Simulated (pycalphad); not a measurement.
Source of the numbers: pycalphad with the COST 507 light-alloy database (1999); pressure 1 atm. These are 1990s assessments: newer ones move some temperatures and phases.

Task: How does the equilibrium phase assembly of Al-16.5Zn-5.31Sn (wt.%) change on cooling from 1100 K to 380 K?

Result: 
```csv
T (K),phases above,phases below
896.6,liquid,fcc + liquid
498.8,fcc + liquid,fcc + hcp (Zn) + liquid
470.6,fcc + hcp (Zn) + liquid,bct (Sn) + fcc + hcp (Zn)
```
Changes were sought between steps of 40 K, so a narrower field can be missed.
